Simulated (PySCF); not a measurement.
Gas-phase reaction: Ge(OH)₄ = GeO₂ + O₂ + 4 H

Energies from PySCF (xtb for GFN2), thermal terms from the rigid-rotor harmonic-oscillator model, ideal gas at 1 bar. † marks an energy on the PBE0/def2-TZVP geometry and frequencies; other levels use their own. MP2 and CCSD(T) freeze the core. 6-31G* has spherical d functions here. Open shells (unrestricted): O₂ (multiplicity 3), H (multiplicity 2); the rest are closed-shell singlets. GFN2 has no spin-polarisation term. Ge: all electrons, no relativistic terms. Ge(OH)₄, GeO₂: computed as isolated molecules; such fragments, hydroxides, amides, oligomers or adducts are transient or little studied in the gas. MP2 isn't extrapolated to the basis-set limit. CCSD(T) isn't extrapolated to the basis-set limit. Warning, large T1 diagnostic: GeO₂ (CCSD(T)/def2-SVP†).

| level | ΔH°(298 K), kJ |
|---|---|
| BLYP/def2-TZVP† | 1617 |
| CCSD(T)/def2-SVP† | 1689 |
| GFN2-xTB | (withheld) |
| HF/6-31G* | (withheld) |
| M06-2X/def2-TZVP† | (withheld) |
| MP2/def2-TZVPP† | 1749 |
| PBE/def2-SVP | (withheld) |
| PBE0/def2-QZVP† | 1740 |

Problem. Fill in the missing entries.

Solution. 
- GFN2-xTB, ΔH°(298 K), kJ: 1993
- HF/6-31G*, ΔH°(298 K), kJ: 1515
- M06-2X/def2-TZVP†, ΔH°(298 K), kJ: 1832
- PBE/def2-SVP, ΔH°(298 K), kJ: 1620
